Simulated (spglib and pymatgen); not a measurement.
Space group P2₁/c (No. 14); a = 9.808 Å, b = 8.876 Å, c = 5.473 Å, α = γ = 90.00°, β = 104.37°

```csv
atom,site,symmetry,x,y,z
Li,4e,1,0.7565,0.0153,0.0413
V,4e,1,0.2480,0.1559,0.4587
Ge,4e,1,0.0519,0.8407,0.3191
Ge,4e,1,0.5447,0.1573,0.2633
O,4e,1,0.3827,0.4798,0.1740
O,4e,1,0.1354,0.3326,0.2468
O,4e,1,0.3582,0.1658,0.1765
O,4e,1,0.1316,0.0022,0.2398
O,4e,1,0.6160,0.2099,0.0045
O,4e,1,0.1117,0.6891,0.1533
```

Q: Expand the sites to the full conventional cell.

A: 40 atoms, in fractional coordinates:

```csv
atom,x,y,z
Li,0.2435,0.5153,0.4587
Li,0.2435,0.9847,0.9587
Li,0.7565,0.0153,0.0413
Li,0.7565,0.4847,0.5413
V,0.2480,0.1559,0.4587
V,0.2480,0.3441,0.9587
V,0.7520,0.6559,0.0413
V,0.7520,0.8441,0.5413
Ge,0.0519,0.6593,0.8191
Ge,0.0519,0.8407,0.3191
Ge,0.9481,0.1593,0.6809
Ge,0.9481,0.3407,0.1809
Ge,0.4553,0.6573,0.2367
Ge,0.4553,0.8427,0.7367
Ge,0.5447,0.1573,0.2633
Ge,0.5447,0.3427,0.7633
O,0.3827,0.0202,0.6740
O,0.3827,0.4798,0.1740
O,0.6173,0.5202,0.8260
O,0.6173,0.9798,0.3260
O,0.1354,0.1674,0.7468
O,0.1354,0.3326,0.2468
O,0.8646,0.6674,0.7532
O,0.8646,0.8326,0.2532
O,0.3582,0.1658,0.1765
O,0.3582,0.3342,0.6765
O,0.6418,0.6658,0.3235
O,0.6418,0.8342,0.8235
O,0.1316,0.0022,0.2398
O,0.1316,0.4978,0.7398
O,0.8684,0.5022,0.2602
O,0.8684,0.9978,0.7602
O,0.3840,0.7099,0.4955
O,0.3840,0.7901,0.9955
O,0.6160,0.2099,0.0045
O,0.6160,0.2901,0.5045
O,0.1117,0.6891,0.1533
O,0.1117,0.8109,0.6533
O,0.8883,0.1891,0.3467
O,0.8883,0.3109,0.8467
```

The structure is the DFT-relaxed one (GGA, GGA+U or r2SCAN) of Materials Project entry mp-559680. (spglib and pymatgen; tolerance 0.01 Å.)
